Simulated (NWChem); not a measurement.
```
           SMILES   formula  geometry optimised at
-  --------------  --------  ---------------------
A         Cl[Se]I     SeICl          PBE0/def2-SVP
B   O=C=[N][SnH3]   CH3NOSn    PBE-D3(BJ)/def2-SVP
C    C(C)(C)[TeH]    C3H8Te          PBE0/def2-SVP
D  [SiH3][Cd][Cl]  CdSiH3Cl          PBE0/def2-SVP
```

Question: Rank by dipole moment, lowest first, as NWChem gives it at SCAN/def2-SVP; def2 core potentials past Kr. Flexible species stand in one conformer each, which need not be the lowest.

Answer: A (1.04 D), C (1.54 D), D (2.65 D), B (3.80 D)
